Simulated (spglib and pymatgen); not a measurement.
A powder of Dy(SiRh)2 is tetragonal.

Simulated powder pattern, Co Kα, λ = 1.79026 Å (kinematic, ideal powder, no thermal factors, no anomalous dispersion; the 18 strongest lines at most, above 1 %, up to 2θ = 90°):

| 2θ (°) | I/Imax (%) |
|---|---|
| 20.75 | 3.1 |
| 27.70 | 29 |
| 40.92 | 31 |
| 42.23 | 18 |
| 42.40 | 100 |
| 52.66 | 35 |
| 57.06 | 3.1 |
| 60.26 | 11 |
| 60.53 | 7.6 |
| 68.76 | 14 |
| 69.69 | 17 |
| 77.33 | 17 |
| 77.69 | 11 |
| 83.87 | 1.8 |
| 84.10 | 8.9 |
| 84.34 | 1.6 |

Question: Index the lines and give the lattice centring and cell parameters.

Answer: Centring I, a = 4.037 Å, b = 4.037 Å, c = 9.939 Å, α = 90.00°, β = 90.00°, γ = 90.00°. Lines: 20.75° (002), 27.70° (101), 40.92° (103), 42.23° (004), 42.40° (112), 52.66° (200), 57.06° (114), 60.26° (105), 60.53° (211), 68.76° (213), 69.69° (204), 77.33° (116), 77.69° (220), 83.87° (107), 84.10° (215), 84.34° (301). The structure behind the pattern has space group I4/mmm (No. 139); the lines alone need not fix it.

Structure: Materials Project mp-2893, relaxed with DFT. By spglib and pymatgen, symprec 0.01 Å.
